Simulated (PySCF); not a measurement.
Gas-phase reaction: SiH2(NH2)2 + NH3 + 2 (CH3)3Si = 3 H3SiN(CH3)2

Energies from PySCF (xtb for GFN2), thermal terms from the rigid-rotor harmonic-oscillator model, ideal gas at 1 bar. † marks an energy on the PBE0/def2-TZVP geometry and frequencies; other levels use their own. MP2 freezes the core. 6-31G* has spherical d functions here. Open shells (unrestricted): (CH3)3Si (multiplicity 2); the rest are closed-shell singlets. GFN2 has no spin-polarisation term. No R ln 2 is added for the mirror-image form of SiH2(NH2)2. SiH2(NH2)2, (CH3)3Si: computed as isolated molecules; such fragments, hydroxides, amides, oligomers or adducts are transient or little studied in the gas. MP2 isn't extrapolated to the basis-set limit; its ΔH°(298 K) is -8.0 kJ in def2-SVP and 76.6 kJ in def2-TZVPP. The harmonic model lacks anharmonicity and excited electronic states, which grow with temperature; levels with a mode under 35 cm⁻¹ are left out. Internal rotation in SiH2(NH2)2, (CH3)3Si, H3SiN(CH3)2 is treated as a harmonic vibration of one conformer, which makes the entropy rough.

| level | ΔE electronic, kJ | ΔH°(298 K), kJ | ΔS°(298 K), J/K | ΔG°(800 K), kJ |
|---|---|---|---|---|
| GFN2-xTB | -574 | -604 | -192 | -447 |
| HF/6-31G* | 43 | 35 | -172 | 182 |
| MP2/def2-SVP† | 7 | -8 | -174 | 140 |
| PBE0/def2-QZVP† | 117 | 102 | -174 | 251 |
| PBE0/def2-TZVP | 99 | 84 | -174 | 233 |
| ωB97X-V/def2-TZVP† | 42 | 27 | -174 | 175 |
ΔH° is lowest at GFN2-xTB and highest at PBE0/def2-QZVP†. No reference value is set beside these.
